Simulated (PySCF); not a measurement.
Gas-phase reaction: 3 GaH₃.NH₃ + 2 N₂ ⇌ 3 GaNH₂ + 4 NH₃

Computed with PySCF and rigid-rotor harmonic-oscillator thermochemistry at 1 bar. † marks an energy on the PBE0/def2-TZVP geometry and frequencies. MP2 and CCSD(T) freeze the core. All species are closed-shell singlets. Ga: all electrons, no relativistic terms. Adducts (GaH₃.NH₃) have no counterpoise correction, and HF, PBE, BLYP, B3LYP and PBE0 lack dispersion. GaH₃.NH₃, GaNH₂: computed as isolated molecules; such fragments, hydroxides, amides, oligomers or adducts are transient or little studied in the gas. MP2 isn't extrapolated to the basis-set limit. CCSD(T) isn't extrapolated to the basis-set limit.

MP2/def2-SVP† gives ΔH°(298 K) = 292 kJ.

Q: What do PBE0/def2-QZVP†, CCSD(T)/def2-SVP†, ωB97M-V/def2-TZVP† give?

A: PBE0/def2-QZVP†: 24 kJ; CCSD(T)/def2-SVP†: 270 kJ; ωB97M-V/def2-TZVP†: 101 kJ. For scale, ΔH°(298 K) is 292 kJ at this level, 101 kJ at ωB97M-V/def2-TZVP†, and runs from -329 to 292 kJ over the 20 levels computed.
